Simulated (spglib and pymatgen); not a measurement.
## Hf9FeRe4: one structure

Space group P6₃/mmc (No. 194); a = 8.533 Å, b = 8.533 Å, c = 8.416 Å, α = 90.00°, β = 90.00°, γ = 120.00°

```
atom  site  symmetry       x       y       z
----  ----  --------  ------  ------  ------
Hf     12k       .m.  0.2003  0.4006  0.0595
Hf      6h       mm2  0.5401  0.0802  0.2500
Fe      2c      -6m2  0.3333  0.6667  0.2500
Re      6h       mm2  0.2219  0.1109  0.2500
Re      2a      -3m.  0.0000  0.0000  0.0000
```

Task: Which reflections appear in the electron diffraction pattern down [010]?

Result: one of each Friedel pair, out to 0.48 1/Å (kinematic intensities, thin crystal, no double diffraction; above 0.5 % of the strongest):

```csv
hkl,g (1/Å),d (Å),I (%)
100,0.135,7.390,4.6
002,0.238,4.208,5.2
201,0.296,3.383,0.7
2 0 -1,0.296,3.383,0.7
202,0.360,2.777,12
2 0 -2,0.360,2.777,12
103,0.381,2.623,22
1 0 -3,0.381,2.623,22
300,0.406,2.463,31
301,0.423,2.364,80
3 0 -1,0.423,2.364,80
203,0.448,2.234,56
2 0 -3,0.448,2.234,56
302,0.470,2.126,3.7
3 0 -2,0.470,2.126,3.7
004,0.475,2.104,100
```

Structure: Materials Project mp-1194204, relaxed with DFT. Worked out with spglib and pymatgen to 0.01 Å.
